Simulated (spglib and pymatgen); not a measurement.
# K$_{2}$Mg$_{5}$Sn$_{3}$ in I4/mmm

```cif
data_K4Mg10Sn6
_chemical_formula_sum 'K4 Mg10 Sn6'
_space_group_name_H-M_alt 'I4/mmm'
_space_group_IT_number 139
_space_group_name_Hall '-I 4 2'
_cell_length_a 4.96543
_cell_length_b 4.96543
_cell_length_c 23.31303
_cell_angle_alpha 90.000
_cell_angle_beta 90.000
_cell_angle_gamma 90.000
loop_
_atom_site_label
_atom_site_type_symbol
_atom_site_symmetry_multiplicity
_atom_site_Wyckoff_symbol
_atom_site_fract_x
_atom_site_fract_y
_atom_site_fract_z
_atom_site_occupancy
K1 K 4 e 0.00000 0.00000 0.19877 1
Mg1 Mg 8 g 0.00000 0.50000 0.08011 1
Mg2 Mg 2 b 0.00000 0.00000 0.50000 1
Sn1 Sn 2 a 0.00000 0.00000 0.00000 1
Sn2 Sn 4 e 0.00000 0.00000 0.35899 1
```

**Question.** How many optical modes are there at Γ, of which symmetry, and which show in IR and Raman spectra?

**Answer.** Point group 4/mmm, 10 atoms in the primitive cell, 30 modes. Γ = 3A1g + B1g + 4Eg + 5A2u + B2u + 6Eu. Acoustic: A2u + Eu. IR active: 4A2u + 5Eu. Raman active: 3A1g + B1g + 4Eg. Silent: B2u. (Labels as in phonopy's character tables, standard setting.)

Structure: Materials Project mp-1087476, relaxed with DFT. Worked out with spglib and pymatgen to 0.01 Å.
